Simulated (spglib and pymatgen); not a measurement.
```
Ce2Si3Rh
1.0
    8.21355     0.00000     0.00000
   -4.10678     7.11314     0.00000
    0.00000     0.00000     4.21033
Ce Si Rh
4 6 2
Direct
  0.00000   0.00000   0.50000
  0.50000   0.50000   0.50000
  0.00000   0.50000   0.50000
  0.50000   0.00000   0.50000
  0.16614   0.83386   0.00000
  0.83386   0.16614   0.00000
  0.33228   0.16614   0.00000
  0.66772   0.83386   0.00000
  0.16614   0.33228   0.00000
  0.83386   0.66772   0.00000
  0.33333   0.66667   0.00000
  0.66667   0.33333   0.00000
```

Task: Give the reciprocal lattice vectors (with 2π) and the volume of the Brillouin zone.

Result: rows in 1/Å:
```
0.7650  0.4417  0.0000
0.0000  0.8833  0.0000
0.0000  0.0000  1.4923
```

Zone volume 1.008 Å⁻³.

Task: How many irreducible k-points remain of a Γ-centred 6×6×10 mesh, with time reversal?

Result: 42 of 360.

The structure is the DFT-relaxed one (GGA, GGA+U or r2SCAN) of Materials Project entry mp-31163. (spglib and pymatgen; tolerance 0.01 Å.)
